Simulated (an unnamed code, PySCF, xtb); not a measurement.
Bond stretch in SMILES C(C)#C. The C3–H7 bond (C3 also carries C; H7 carries nothing else) is stretched with both fragments frozen at the PBE0/def2-TZVP optimised geometry.

Computed with: RKS-B3LYP/LANL2DZ = restricted B3LYP/LANL2DZ in PySCF 2.14.0; GFN1-xTB (xtb); UKS-B3LYP/LANL2DZ = unrestricted B3LYP/LANL2DZ in PySCF; MRCISD+Q = FIC MRCISD+Q on CASSCF(2,2)/cc-pVTZ, frozen core in the unnamed code.

Energies relative to the lowest point of each curve near equilibrium, in kcal/mol; the last columns give the difference from MRCISD+Q:

```csv
R / Å,RKS-B3LYP/LANL2DZ,GFN1-xTB,UKS-B3LYP/LANL2DZ,MRCISD+Q,RKS-B3LYP/LANL2DZ − MRCISD+Q,GFN1-xTB − MRCISD+Q,UKS-B3LYP/LANL2DZ − MRCISD+Q
0.84,37.9,34.9,37.9,36.0,1.9,-1.1,1.9
0.91,15.5,13.4,15.5,14.5,1.0,-1.1,1.0
0.95,7.9,6.4,7.9,7.2,0.6,-0.8,0.6
0.99,3.1,2.3,3.1,2.7,0.3,-0.5,0.3
1.04,0.3,0.1,0.3,0.2,0.1,-0.1,0.1
1.06,0.0,0.0,0.0,0.0,0.0,0.0,0.0
1.09,0.2,0.4,0.2,0.4,-0.1,0.1,-0.1
1.14,2.2,2.6,2.2,2.5,-0.2,0.1,-0.2
1.17,4.2,4.5,4.2,4.5,-0.3,0.0,-0.3
1.25,11.4,11.3,11.4,11.7,-0.3,-0.4,-0.3
1.33,20.6,19.9,20.6,20.9,-0.3,-1.0,-0.3
1.41,30.8,29.4,30.8,31.0,-0.2,-1.6,-0.2
1.59,54.9,51.6,54.9,54.6,0.3,-2.9,0.3
1.74,74.2,69.4,74.2,73.0,1.3,-3.6,1.3
1.93,96.4,89.7,96.4,92.9,3.5,-3.2,3.5
2.13,116.5,107.7,114.2,109.1,7.4,-1.4,5.1
2.36,135.4,124.1,126.1,121.8,13.6,2.3,4.3
2.63,152.8,138.0,133.2,130.4,22.4,7.6,2.8
2.90,165.7,147.4,136.7,134.6,31.2,12.8,2.2
3.21,176.5,154.1,138.7,136.6,39.9,17.5,2.0
3.69,187.3,—,139.8,137.6,49.7,—,2.2
```

RKS-B3LYP/LANL2DZ is furthest from MRCISD+Q at 3.69 (49.7 kcal/mol, above); its mean absolute difference over the points is 8.3 kcal/mol.

GFN1-xTB is furthest from MRCISD+Q at 3.21 (17.5 kcal/mol, above); its mean absolute difference over the points is 2.9 kcal/mol.

UKS-B3LYP/LANL2DZ is furthest from MRCISD+Q at 2.13 (5.1 kcal/mol, above); its mean absolute difference over the points is 1.4 kcal/mol.

A dash means that the run gave no value there, or that the column was ended at a point which the program doubted or which failed a test of continuity chosen for this set; such a test can also cut sound points.

The restricted form behind RKS-B3LYP/LANL2DZ keeps the bonding electrons paired and can't separate into open-shell fragments. The unrestricted determinant behind UKS-B3LYP/LANL2DZ is spin-contaminated at 2.13 to 3.69 Å (<S²> up to 1.0, against 0.00 for a pure singlet).
